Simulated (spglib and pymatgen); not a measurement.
Space group C222₁ (No. 20); a = 6.870 Å, b = 9.746 Å, c = 6.579 Å, α = β = γ = 90.00°

```json
[
 {"atom": "K", "site": "4b", "symmetry": ".2.", "x": "0.0000", "y": "0.0621", "z": "0.2500"},
 {"atom": "H", "site": "8c", "symmetry": "1", "x": "0.1341", "y": "0.3452", "z": "0.4757"},
 {"atom": "H", "site": "8c", "symmetry": "1", "x": "0.2881", "y": "0.2166", "z": "0.4451"},
 {"atom": "H", "site": "8c", "symmetry": "1", "x": "0.0875", "y": "0.5036", "z": "0.1207"},
 {"atom": "H", "site": "8c", "symmetry": "1", "x": "0.2555", "y": "0.3346", "z": "0.2654"},
 {"atom": "N", "site": "4a", "symmetry": "2..", "x": "0.6817", "y": "0.0000", "z": "0.0000"},
 {"atom": "N", "site": "8c", "symmetry": "1", "x": "0.2677", "y": "0.3202", "z": "0.4187"}
]
```

### Question
List the spots of the zero-order Laue zone for the beam along [011].

### Answer
one of each Friedel pair, out to 0.73 1/Å (kinematic intensities, thin crystal, no double diffraction; above 0.5 % of the strongest):

```tsv
hkl	g (1/Å)	d (Å)	I (%)
1 1 -1	0.234	4.271	18
1 -1 1	0.234	4.271	18
200	0.291	3.435	17
0 2 -2	0.367	2.726	32
2 2 -2	0.468	2.136	22
2 -2 2	0.468	2.136	22
3 1 -1	0.474	2.111	18
3 -1 1	0.474	2.111	18
1 3 -3	0.569	1.757	30
1 -3 3	0.569	1.757	30
400	0.582	1.718	100
4 2 -2	0.688	1.453	22
4 -2 2	0.688	1.453	22
3 3 -3	0.702	1.424	24
3 -3 3	0.702	1.424	24
0 4 -4	0.734	1.363	0.8
```

Coordinates from mp-974267 of the Materials Project (computed, not measured). (spglib and pymatgen; tolerance 0.01 Å.)
